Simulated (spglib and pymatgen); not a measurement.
```cif
data_C8Ho8Re4
_chemical_formula_sum 'Ho8 Re4 C8'
_space_group_name_H-M_alt 'Pnma'
_space_group_IT_number 62
_space_group_name_Hall '-P 2ac 2n'
_cell_length_a 6.53858
_cell_length_b 5.07364
_cell_length_c 9.80697
_cell_angle_alpha 90.000
_cell_angle_beta 90.000
_cell_angle_gamma 90.000
loop_
_space_group_symop_operation_xyz
  'x, y, z'
  '-x, -y, -z'
  '-x+1/2, -y, z+1/2'
  'x+1/2, y, -z+1/2'
  'x+1/2, -y+1/2, -z+1/2'
  '-x+1/2, y+1/2, z+1/2'
  '-x, y+1/2, -z'
  'x, -y+1/2, z'
loop_
_atom_site_label
_atom_site_type_symbol
_atom_site_symmetry_multiplicity
_atom_site_Wyckoff_symbol
_atom_site_fract_x
_atom_site_fract_y
_atom_site_fract_z
_atom_site_occupancy
Ho1 Ho 4 c 0.46601 0.25000 0.21518 1
Ho2 Ho 4 c 0.17838 0.75000 0.05706 1
Re1 Re 4 c 0.21978 0.75000 0.36648 1
C1 C 4 c 0.17704 0.25000 0.04967 1
C2 C 4 c 0.04780 0.25000 0.74102 1
```

Q: List the strongest reflections for Ag Kα radiation (λ = 0.560885 Å).

A: Simulated powder pattern, Ag Kα, λ = 0.560885 Å (kinematic, ideal powder, no thermal factors, no anomalous dispersion; the 30 strongest lines at most, above 1 %, up to 2θ = 30°):

| 2θ (°) | I/Imax (%) | hkl |
|---|---|---|
| 10.37 | 7.9 | (112) |
| 11.01 | 16 | (103) |
| 11.71 | 100 | (013)+(210) |
| 11.84 | 22 | (202) |
| 12.17 | 84 | (211) |
| 12.69 | 60 | (020) |
| 12.71 | 46 | (113) |
| 13.94 | 16 | (203) |
| 14.03 | 9.0 | (104) |
| 16.19 | 6.8 | (302) |
| 16.44 | 15 | (204)+(311) |
| 16.83 | 11 | (123) |
| 17.39 | 16 | (222) |
| 18.89 | 14 | (223) |
| 18.97 | 7.9 | (124) |
| 20.03 | 9.9 | (401) |
| 20.37 | 14 | (106) |
| 20.63 | 7.0 | (322) |
| 20.82 | 15 | (224) |
| 20.84 | 19 | (314)+(402) |
| 21.36 | 12 | (116) |
| 21.52 | 20 | (033)+(230) |
| 21.77 | 18 | (231) |
| 21.80 | 8.1 | (412) |
| 22.09 | 10 | (133) |
| 23.79 | 12 | (421) |
| 24.08 | 17 | (126) |
| 24.48 | 8.7 | (117) |
| 25.55 | 8.5 | (040) |
| 27.66 | 6.9 | (334) |

Structure: Materials Project mp-1184737, relaxed with DFT. By spglib and pymatgen, symprec 0.01 Å.
